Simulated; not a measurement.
# Structural relaxation of random alloy of the diamond Si-Ge line, x = 0.625 (64 atoms), part 2 of 3

How does random alloy of the diamond Si-Ge line, x = 0.625 (64 atoms) relax, and what do bonds, charges and levels look like afterwards?

Kohn-Sham DFT, PBE, PAW (set soft_2), plane waves.

The cell: 40 Ge and 24 Si. The host structure and its lattice constant were typed by rule, without a check against the phase diagram. Only the Γ point is sampled in the main run, in a cell whose shortest periodic width is 11 Å.

So far. Step 3 (Cell and atoms relaxed): The relaxation changed the energy by -16.7 meV/atom, and atoms moved by 0.06 Å r.m.s., 0.095 Å at most.

**5. Single point at the relaxed geometry**

One more single point at the end of the walk gives the fuller output and checks the residual forces.

File input.yaml:

```yaml
crystal:
  lattice:
    - [11.29005, -0.00064, -0.0007]
    - [-0.00064, 11.28959, 0.0004]
    - [-0.0007, 0.0004, 11.28793]
  atoms:
    - { symbol: Ge, position: [0.00016, 0.99915, 0.0007] }
    - { symbol: Ge, position: [0.12592, 0.12789, 0.12458] }
    - { symbol: Ge, position: [0.9977, 0.25204, 0.25278] }
    - { symbol: Si, position: [0.12558, 0.37248, 0.37751] }
    [... 54 atom lines left out ...]
    - { symbol: Ge, position: [0.49788, 0.74608, 0.74888] }
    - { symbol: Ge, position: [0.62616, 0.87227, 0.87605] }
    - { symbol: Si, position: [0.74467, 0.49927, 0.75071] }
    - { symbol: Ge, position: [0.86921, 0.62362, 0.87466] }
    - { symbol: Ge, position: [0.75051, 0.74298, 0.49984] }
    - { symbol: Ge, position: [0.87737, 0.87743, 0.62137] }
kpoints:
  mp_grid: { grid: [1, 1, 1] }
hamiltonian:
  xc: pbe
scf:
  occupations: { method: fermi_dirac, width: 0.025 }
output:
  forces: true
  stress: true
  populations: true
  dos:
    method: { smearing: { sigma: 0.08 } }
    de: 0.05
    projected: { site_lists: { Ge: [Ge], Si: [Si] } }
  eigenvalues: true
  write_density: true
  write_potential: true
  volumetric_format: npy
```

On the command line:

```
> dft run input.yaml --threads 4 --pin off --max-ram 8192MiB --backend cpu --events-out ev --progress --plain --runs-dir out
```

Numbers of over 12 decimals in the logs are rounded to 6 here.

The program printed:

```text
[...]
Crystal: 64 atoms, lattice volume = 1438.760 Å³
Basis set: ecut = 420 eV, 28113 PW (Γ), exchange–correlation on 160×160×160 points (8 copies of the dense FFT grid, shifted against one another)
Bands: 394, of which v1, the nominal top of the filled ones, is band 328 counted from 1 (327 counted from 0)
Symmetry: 1 space group operations
[...]
k-points: 1
[...]
SCF iter   1: F=—  HF=-187049.808143 eV  |F-HF|=—  |Δ(HF+E_count)|=         —  Δρ=2.10e-3  dr2=8.21e-2  ethr=1.77e-3  ⟨swp⟩=6.0  Hψ=1479  notcnv=0  defer=7
[...]
SCF iter   9: F=-187049.778381 eV  HF=-187049.778381 eV  |F-HF|=1.43e-9  |Δ(HF+E_count)|=   2.85e-8  Δρ=1.24e-6  dr2=5.56e-8  ethr=1.52e-11  ⟨swp⟩=16.0  Hψ=3484  notcnv=0
SCF 1 converged in 9 iterations: F = -187049.778381 eV  dr2 = 5.56e-8
[...]
SCF converged after 9 iterations
Free energy (F): -187049.778381 eV
[...]
Internal energy: -187049.777939 eV  (E = F + TS)
E sigma→0 (E₀):  -187049.778160 eV
Entropy (-TS):   -0.000442 eV (-0.007 meV/atom)
Fermi energy:    7.573895 eV
[...]
--- Forces (eV/Å), atoms counted from 1 ---
  atom   1  Ge     0.00120743    -0.00024306     0.00069432
  atom   2  Ge    -0.00023153    -0.00143130    -0.00002669
  atom   3  Ge    -0.00032346    -0.00036530    -0.00059541
  atom   4  Si     0.00026762    -0.00037239     0.00155798
  atom   5  Ge    -0.00037810     0.00024522     0.00000717
  atom   6  Ge    -0.00146481    -0.00008669     0.00028542
  atom   7  Si    -0.00007863     0.00035105    -0.00207499
  atom   8  Ge     0.00090220     0.00009873     0.00077532
  atom   9  Si     0.00046641     0.00077692    -0.00147637
  atom  10  Si    -0.00056842    -0.00076738     0.00083122
  atom  11  Ge     0.00112369     0.00116066     0.00017656
  atom  12  Ge     0.00098358    -0.00044991    -0.00085392
  atom  13  Ge     0.00197271    -0.00026637    -0.00133098
  atom  14  Ge    -0.00096527     0.00054228     0.00174057
[...]
atom  63  Ge     0.00206160    -0.00018115     0.00012632
  atom  64  Ge    -0.00037880    -0.00038376     0.00092288
  max |Σ_I F_I| component: 1.92e-6 eV/Å
--- Stress (GPa, compression-positive) ---
       -0.007365       0.003899      -0.000067
        0.003899      -0.004862      -0.002221
       -0.000067      -0.002221      -0.011965
  P = ⅓ Tr σ = -0.0081 GPa (-0.081 kbar)
--- Band table (eV) ---
[...]
--- Löwdin populations: 64 sites ---
  site symbol       q [e]
     0     Ge     13.9748
     1     Ge     13.9984
     2     Ge     14.0376
[...]
63     Ge     13.9932
  spilling = 0.002491 (of n_electrons = 656.000000)
```

Elapsed: 25 s, on 4 threads of Arm Neoverse V1, shared host; peak memory 1.8 GiB.

Numbers from this run:

| Item | Value |
| --- | --- |
| free energy | -187049.7784 eV |
| free energy per atom | -2922.6528 eV/atom |
| SCF cycles | 9 |
| pressure | -0.008064 GPa |
| r.m.s. force component | 0.00087 eV/Å |
| longest force | 0.00306 eV/Å |
| Fermi energy | 7.574 eV |
| gap (highest filled to lowest empty level) | 0.4085 eV |
| spilling of the projection | 0.002491 |

Löwdin charges by element (they lack the spilled electrons, 0.026 e an atom on average):

| element | coordination | atoms | mean charge (e) | spread | least | most |
| --- | --- | --- | --- | --- | --- | --- |
| Ge | all | 40 | -0.0047 | 0.0182 | -0.0376 | 0.028 |
| Si | all | 24 | 0.0759 | 0.0188 | 0.0475 | 0.112 |

Charge against the make-up of the first shell:

| Ge neighbours of Si | atoms | mean charge (e) |
| --- | --- | --- |
| 1 | 3 | 0.05 |
| 2 | 13 | 0.067 |
| 3 | 3 | 0.086 |
| 4 | 5 | 0.108 |

States in the cell by windows of 1 eV, zero at the Fermi level; the larger projections on atomic orbitals stand beside the total:

| from (eV) | to (eV) | total | Ge p | Si p | Ge s | Si s |
| --- | --- | --- | --- | --- | --- | --- |
| -14 | -13 | 0.0 | 0.0 | 0.0 | 0.0 | 0.0 |
| -13 | -12 | 2.0 | 0.0 | 0.0 | 1.4 | 0.6 |
| -12 | -11 | 12.0 | 1.9 | 1.1 | 6.5 | 2.5 |
| -11 | -10 | 32.0 | 5.1 | 3.1 | 15.7 | 7.9 |
| -10 | -9 | 0.0 | 0.0 | 0.0 | 0.0 | 0.0 |
| -9 | -8 | 36.0 | 7.6 | 5.0 | 15.0 | 8.3 |
| -8 | -7 | 8.0 | 3.1 | 2.1 | 1.7 | 1.1 |
| -7 | -6 | 22.1 | 6.4 | 4.3 | 6.9 | 4.4 |
| -6 | -5 | 1.9 | 0.6 | 0.3 | 0.3 | 0.6 |
| -5 | -4 | 20.9 | 6.9 | 7.3 | 3.8 | 2.7 |
| -4 | -3 | 50.4 | 31.3 | 17.4 | 0.8 | 0.6 |
| -3 | -2 | 23.0 | 13.4 | 9.5 | 0.0 | 0.0 |
| -2 | -1 | 41.7 | 27.9 | 13.5 | 0.0 | 0.0 |
| -1 | 0 | 6.0 | 4.1 | 1.8 | 0.0 | 0.0 |
| 0 | 1 | 32.7 | 10.2 | 7.2 | 8.5 | 4.4 |
| 1 | 2 | 19.8 | 7.7 | 5.3 | 3.4 | 1.7 |
| 2 | 3 | 23.4 | 9.0 | 5.6 | 2.5 | 2.5 |
| 3 | 4 | 21.5 | 9.2 | 6.7 | 1.0 | 0.3 |

Between -25 and -14 eV lie 400 more states.

The levels nearest the highest filled one (over half full), pooled over k-points and spins:

| level less the highest filled one (eV) | occupation |
| --- | --- |
| -1.21 | 2 |
| -1.19 | 2 |
| -1.17 | 2 |
| -0.0117 | 2 |
| -0.0087 | 2 |
| 0 | 2 |
| 0.408 | 0.001 |
| 0.457 | 0 |
| 0.501 | 0 |
| 0.567 | 0 |
| 0.660 | 0 |
| 0.713 | 0 |

Electrostatic potential energy in the ac plane at fractional y = 0.001, with atoms of Ge and Si within 0.2 Å of it. With pseudopotentials it is smooth inside the atoms' cores, unlike the true potential.

Ten even steps from '0' (-33 eV) to '9' (11 eV), each cell a mean:
```
01589999999997310158999999999731
46899999999998754689999999999875
89999999999999998999999999999999
99999988889999999999998878999999
99999863347999999999985324799999
99999720014899999999962001489999
99999730015899999999973001589999
99999864357999999999987445899999
99999998899999999999999999999999
88999999999999877889999999999988
23789999999998422368999999999863
00489999999997200048999999999720
00489999999997310258999999999730
45799999999999755689999999999875
89999999999999999999999999999999
99999987789999999999998778899999
99999842237999999999985223689999
99999620014899999999973000389999
99999731025899999999974101489999
99999875568999999999997556899999
99999999999999999999999999999999
78999999999999877899999999999987
23689999999998522369999999999852
01489999999997200148999999999720
```
Columns run along a (11.3 Å; values clipped at the 3rd and 97th percentile), rows up along c (11.3 Å). Atoms in or near the plane, at fractional coordinates: Ge at (0.00, 0.00), Ge at (0.25, 0.25), Si at (0.00, 0.50), Ge at (0.25, 0.75), Ge at (0.50, 0.00), Ge at (0.75, 0.25), Ge at (0.50, 0.50), Ge at (0.75, 0.75).

Valence density in the ac plane at fractional y = 0.001, with atoms of Ge and Si within 0.2 Å of it. It is the smooth field of the valence electrons, not physical close to the nuclei.

Ten steps, logarithmic in the rise over the least value, from '0' (0 e/Å³) to '9' (34 e/Å³), each cell a mean:
```
85210000000001378521000000000137
22100000000001122210000000000112
00000000000000000000000000000000
00000011111000000000001111100000
00000123421100000000012443110000
00000148962100000000014896210000
00000137952100000000013785210000
00000113321100000000011232100000
00000001100000000000000000000000
11100000000000111110000000000011
11110000000001245311000000000111
01110000000001489621000000000110
01110000000001367521000000000111
11110000000001122110000000000111
00000000000000000000000000000000
00000011111000000000001111100000
00000124531100000000012454210000
00000148962100000000013897310000
00000137842100000000012685210000
00000112211000000000011222100000
00000000000000000000000000000000
11100000000000111110000000000011
53110000000001245311000000000124
96210000000001489621000000000148
```
Columns run along a (11.3 Å), rows up along c (11.3 Å). Atoms in or near the plane, at fractional coordinates: Ge at (0.00, 0.00), Ge at (0.25, 0.25), Si at (0.00, 0.50), Ge at (0.25, 0.75), Ge at (0.50, 0.00), Ge at (0.75, 0.25), Ge at (0.50, 0.50), Ge at (0.75, 0.75).

Mean Löwdin charges: Ge -0.00, Si +0.08 e. Charges this small depend on the projection, at times even in sign. The charge on Si changes by +0.019 e for each Ge neighbour that takes the place of another kind, on average. The largest share in the top eV of filled states is Ge p (69 % of the projected weight), and in the lowest eV of empty states Ge p (34 % of the projected weight).

Local excerpt of 8 atoms (numbers count through the whole input) about Si55, whose charge lies farthest from its element's mean; x, y, z are measured from there.

| atom | x | y | z | distance (Å) | bonds | Löwdin charge (e) |
| --- | --- | --- | --- | --- | --- | --- |
| Si55 | 0.00 | 0.00 | 0.00 | 0.00 | 4 | 0.11 |
| Ge62 | 1.35 | -1.41 | -1.42 | 2.41 | 4 | -0.02 |
| Ge50 | -1.38 | -1.44 | 1.37 | 2.42 | 4 | -0.04 |
| Ge60 | -1.40 | 1.40 | -1.41 | 2.42 | 4 | 0.00 |
| Ge56 | 1.41 | 1.37 | 1.42 | 2.43 | 4 | -0.02 |
| Ge17 | 2.78 | -2.83 | 0.03 | 3.97 | 4 | 0.01 |
| Si53 | 0.03 | -2.81 | 2.81 | 3.97 | 4 | 0.07 |
| Ge51 | -2.81 | -0.02 | 2.81 | 3.97 | 4 | 0.02 |

The column of bonds counts only the pairs Ge-Ge within 2.88 Å, Ge-Si within 2.83 Å, Si-Si within 2.83 Å; other neighbours, such as metal atoms beside each other in a compound, aren't counted, and periodic images can show an atom twice.

**6. K-mesh 2×2×2**

Large cells are often run on few k-points; this run checks whether the reference had enough.

input.yaml: that of step 5 with these lines changed.

```diff
@@ -8,3 +8,3 @@
 kpoints:
-  mp_grid: { grid: [1, 1, 1] }
+  mp_grid: { grid: [2, 2, 2] }
 hamiltonian:
@@ -22,4 +22 @@
   eigenvalues: true
-  write_density: true
-  write_potential: true
-  volumetric_format: npy
```

The program printed:

```text
[...]
Crystal: 64 atoms, lattice volume = 1438.760 Å³
Basis set: ecut = 420 eV, 28113 PW (Γ), exchange–correlation on 160×160×160 points (8 copies of the dense FFT grid, shifted against one another)
Bands: 394, of which v1, the nominal top of the filled ones, is band 328 counted from 1 (327 counted from 0)
Symmetry: 1 space group operations
[...]
k-points: 8
[...]
SCF iter   1: F=—  HF=-187057.490344 eV  |F-HF|=—  |Δ(HF+E_count)|=         —  Δρ=1.32e-3  dr2=5.42e-2  ethr=1.77e-3  ⟨swp⟩=6.0  Hψ=11630  notcnv=0  defer=26
[...]
SCF iter   8: F=—  HF=-187057.469018 eV  |F-HF|=—  |Δ(HF+E_count)|=   4.14e-7  Δρ=3.95e-6  dr2=3.25e-7  ethr=1.08e-9  ⟨swp⟩=2.0  Hψ=3345  notcnv=0  defer=346
SCF iter   9: F=-187057.469018 eV  HF=-187057.469018 eV  |F-HF|=1.39e-8  |Δ(HF+E_count)|=   1.88e-8  Δρ=1.22e-6  dr2=3.23e-8  ethr=1.52e-11  ⟨swp⟩=10.6  Hψ=13736  notcnv=0
SCF 1 converged in 9 iterations: F = -187057.469018 eV  dr2 = 3.23e-8
[...]
SCF converged after 9 iterations
Free energy (F): -187057.469018 eV
[...]
Internal energy: -187057.468968 eV  (E = F + TS)
E sigma→0 (E₀):  -187057.468993 eV
Entropy (-TS):   -0.000050 eV (-0.001 meV/atom)
Fermi energy:    7.532172 eV
[...]
Σ components = -187057.469018   (vs F -187057.469018, Δ=0.00e0)
--- Forces (eV/Å), atoms counted from 1 ---
  atom   1  Ge    -0.01560675     0.00149123     0.00492084
  atom   2  Ge    -0.00301068     0.00786950     0.00518493
  atom   3  Ge    -0.02069955    -0.00095034     0.00017576
  atom   4  Si     0.01941562    -0.02118571     0.00820697
[...]
atom  64  Ge     0.01155237     0.01121729    -0.00483951
  max |Σ_I F_I| component: 4.66e-6 eV/Å
--- Stress (GPa, compression-positive) ---
       -0.258763       0.004037       0.000012
        0.004037      -0.241381      -0.004719
        0.000012      -0.004719      -0.240768
  P = ⅓ Tr σ = -0.2470 GPa (-2.470 kbar)
--- Band table (eV; the first three rows and the last of 8) ---
[...]
--- Löwdin populations: 64 sites ---
  site symbol       q [e]
     0     Ge     13.9742
     1     Ge     13.9970
     2     Ge     14.0300
[...]
63     Ge     13.9918
  spilling = 0.002526 (of n_electrons = 656.000000)
```

Wall time 4 min (4 threads); peak memory 6.3 GiB.

The program notes that it cut back its work space to fit the memory limit.

Geometry and reference: those of the single point at the relaxed geometry.

Forces differ from those of the single point at the relaxed geometry by 14 meV/Å r.m.s.; the energy by -120 meV/atom, the pressure by -0.24 GPa and the gap by +0.0058 eV. It took 4 min and 9 cycles; the reference's time can't be set against it, since the two runs asked for unlike analyses.

[end of part 2 of 3]

[Logs are printed without paths, hosts, clocks, repeated set-up lines and the standing remarks that a program may print on its own settings, such as how far it seeks lower states.]

[Hosts, paths, dates, database ids (printed as entryN), source tags and the programs' standing remarks are cut or masked in the printed files.]
